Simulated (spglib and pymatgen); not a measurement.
```yaml
crystal:
  lattice:
    - [3.64784, 0.00000, 0.00000]
    - [0.00000, 3.68160, 0.00000]
    - [0.00000, 0.00000, 7.23053]
  atoms:
    - { symbol: Fe, position: [0.50000, 0.50000, 0.25386] }
    - { symbol: Fe, position: [0.50000, 0.50000, 0.74614] }
    - { symbol: Fe, position: [0.00000, 0.50000, 0.50000] }
    - { symbol: Ni, position: [0.00000, 0.50000, 0.00000] }
    - { symbol: Ni, position: [0.50000, 0.00000, 0.50000] }
    - { symbol: Ni, position: [0.50000, 0.00000, 0.00000] }
    - { symbol: Pt, position: [0.00000, 0.00000, 0.24958] }
    - { symbol: Pt, position: [0.00000, 0.00000, 0.75042] }
```

**Question.** Give the reciprocal lattice vectors (with 2π) and the volume of the Brillouin zone.

**Answer.** rows in 1/Å:
```
1.7224  0.0000  0.0000
0.0000  1.7066  0.0000
0.0000  0.0000  0.8690
```

Zone volume 2.554 Å⁻³.

**Question.** How many irreducible k-points remain of a Γ-centred 9×9×5 mesh, with time reversal?

**Answer.** 75 of 405.

Coordinates from mp-1224927 of the Materials Project (computed, not measured). Analysis: spglib and pymatgen, 0.01 Å.
